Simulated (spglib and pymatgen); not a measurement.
```yaml
crystal:
  lattice:
    - [0.00000, 7.04685, 7.04685]
    - [7.04685, 0.00000, 7.04685]
    - [7.04685, 7.04685, 0.00000]
  atoms:
    - { symbol: Nd, position: [0.18822, 0.81178, 0.18822] }
    - { symbol: Nd, position: [0.81178, 0.18822, 0.81178] }
    - { symbol: Nd, position: [0.18822, 0.81178, 0.81178] }
    - { symbol: Nd, position: [0.81178, 0.18822, 0.18822] }
    - { symbol: Nd, position: [0.81178, 0.81178, 0.18822] }
    - { symbol: Nd, position: [0.18822, 0.18822, 0.81178] }
    - { symbol: Nd, position: [0.93857, 0.93857, 0.56143] }
    - { symbol: Nd, position: [0.56143, 0.93857, 0.93857] }
    - { symbol: Nd, position: [0.56143, 0.56143, 0.93857] }
    - { symbol: Nd, position: [0.93857, 0.56143, 0.56143] }
    - { symbol: Nd, position: [0.56143, 0.93857, 0.56143] }
    - { symbol: Nd, position: [0.93857, 0.56143, 0.93857] }
    - { symbol: Nd, position: [0.96836, 0.34388, 0.34388] }
    - { symbol: Nd, position: [0.34388, 0.96836, 0.34388] }
    - { symbol: Nd, position: [0.34388, 0.34388, 0.96836] }
    - { symbol: Nd, position: [0.34388, 0.34388, 0.34388] }
    - { symbol: Mg, position: [0.26567, 0.57811, 0.57811] }
    - { symbol: Mg, position: [0.57811, 0.26567, 0.57811] }
    - { symbol: Mg, position: [0.57811, 0.57811, 0.26567] }
    - { symbol: Mg, position: [0.57811, 0.57811, 0.57811] }
    - { symbol: Ru, position: [0.13753, 0.13753, 0.58741] }
    - { symbol: Ru, position: [0.13753, 0.13753, 0.13753] }
    - { symbol: Ru, position: [0.58741, 0.13753, 0.13753] }
    - { symbol: Ru, position: [0.13753, 0.58741, 0.13753] }
```

### Question
Compute the reciprocal basis b1, b2, b3 (a_i·b_j = 2π δ_ij).

### Answer
rows in 1/Å:
```
-0.4458   0.4458   0.4458
 0.4458  -0.4458   0.4458
 0.4458   0.4458  -0.4458
```

Zone volume 0.3544 Å⁻³.

### Question
How many irreducible k-points remain of a Γ-centred 4×4×4 mesh, with time reversal?

### Answer
8 of 64.

Coordinates from mp-605835 of the Materials Project (computed, not measured). Analysis: spglib and pymatgen, 0.01 Å.
